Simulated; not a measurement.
**Habitual settings against a tight run: Nb3Ir (P1, 8 atoms in the cell)**

Self-consistent single point.

```
Nb3Ir
1.0
    5.17211     0.00000     0.00000
    0.00000     5.17211     0.00000
    0.00000     0.00000     5.17211
Nb Ir
6 2
Cartesian
  2.53408   1.28130   0.00005
  2.57696   3.87928  -0.01747
  1.28096  -0.01282   2.58451
  3.90730  -0.00744   2.57478
  0.01910   2.61598   1.29464
  0.02237   2.62415   3.89414
  2.57403   2.55741   2.59333
  0.01549  -0.00757   0.00630
```

Method: PBEsol, PAW files made with PBE (plane waves).

Base settings: basis.ecutwfc = 420 eV; kpoints.mp_grid.grid = 4 4 4; hamiltonian.xc = pbesol; hamiltonian.pseudopotentials = {kind: paw} (the program's default PAW files); scf.occupations.method = gaussian; scf.occupations.width = 0.272 eV.

Tight run (finer mesh or higher cutoff; not a proven limit): basis.ecutwfc: 420 eV → 590 eV; kpoints.mp_grid.grid: 4 4 4 → 6 6 6; scf.convergence.dr2_threshold: default (1e-07 eV) → 1e-09 eV. It gave Fermi level (on the code's own zero) 19.16 eV; pressure -7.68 GPa; largest force (vector length) 0.621 eV/Å.

Quick runs, as changes from the base:
- A: the base itself
- B: basis.ecutwfc: 420 eV → 250 eV; kpoints.mp_grid.grid: 4 4 4 → 1 1 1; kpoints.mp_grid.shift: default → 0.5 0.5 0.5; scf.convergence.dr2_threshold: default (1e-07 eV) → 0.001 eV
- C: basis.ecutwfc: 420 eV → 335 eV; kpoints.mp_grid.grid: 4 4 4 → 2 2 2; hamiltonian.xc: pbesol → lda [LDA (PW92)]
- D: basis.ecutwfc: 420 eV → 250 eV; kpoints.mp_grid.grid: 4 4 4 → 6 6 6; scf.occupations.method: gaussian → methfessel_paxton; scf.occupations.width: 0.272 eV → 0.2 eV
- E: basis.ecutwfc: 420 eV → 295 eV
- F: basis.ecutwfc: 420 eV → 335 eV; kpoints.mp_grid.grid: 4 4 4 → 6 6 6; scf.occupations.method: gaussian → fermi_dirac; scf.occupations.width: 0.272 eV → 0.5 eV; scf.convergence.dr2_threshold: default (1e-07 eV) → 0.001 eV

Energies are extrapolated to zero smearing width, which holds to low order in the width alone.

Dashes: time of B, C, E, under 30 s; energy of C, another energy zero.

† marks runs with another functional, U, potentials or spin treatment: their distance from the tight run is not a convergence error alone.

The count of work is k-points × plane waves × bands × iterations; it is no time. Core times come from one kind of shared machine and are given to one figure; runs under 30 s give none.

Pressures in the table are the program's without its Pulay estimate, at a fixed set of plane waves; the tight run's value above holds the estimate.

The starting cell comes from a database of computed structures (which also holds hypothetical and non-ambient phases and stackings), without a prior relaxation at this level. Its atoms were displaced at random from the sites of space group no. 223. Spin polarisation is off. In the base run, with a pressure of about -8 GPa the cell is away from its equilibrium volume at this level.

```csv
run,energy less tight (meV/atom),pressure less tight (GPa),largest miss in a force vector (eV/Å),count of work / tight,core time / tight (rough)
A,-10.1,-0.53,0.033,0.17,0.2
B,1390.2,-20.35,0.800,0.0019,–
C†,–,-4.04,0.419,0.031,–
D,430.6,-28.47,0.091,0.24,0.3
E,43.4,-5.50,0.037,0.099,–
F,33.4,2.75,0.100,0.37,0.4
```

Among the runs at the tight run's level, the energy misses run from 10.1 to 1390.2 meV/atom.

Keys are those of the program.
